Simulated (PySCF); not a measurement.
Gas-phase reaction: 3 SiOCl₂ + Si₃O₃ ⇌ 3 O₂ + 6 SiCl

Method: PySCF energies plus ideal-gas RRHO corrections (1 bar). † marks an energy on the PBE0/def2-TZVP geometry and frequencies; other levels use their own. CCSD(T) freezes the core. 6-31G* has spherical d functions here. Open shells (unrestricted): O₂ (multiplicity 3), SiCl (multiplicity 2); the rest are closed-shell singlets. Spin-orbit splitting is ignored; it lowers the true energy and changes the entropy of SiCl. B3LYP is the form with VWN-RPA correlation. SiOCl₂, Si₃O₃: computed as isolated molecules; such fragments, hydroxides, amides, oligomers or adducts are transient or little studied in the gas. CCSD(T) isn't extrapolated to the basis-set limit.

```csv
level,"ΔH°(298 K), kJ"
B3LYP/def2-TZVP†,2792
BLYP/def2-TZVP†,2716
CCSD(T)/def2-TZVPP†,…
HF/6-31G*,…
PBE/def2-SVP,2606
PBE/def2-TZVP†,…
LDA/def2-TZVP†,3126
```

Q: Fill in the missing entries.

A: 
- CCSD(T)/def2-TZVPP†, ΔH°(298 K), kJ: 2944
- HF/6-31G*, ΔH°(298 K), kJ: 2245
- PBE/def2-TZVP†, ΔH°(298 K), kJ: 2763
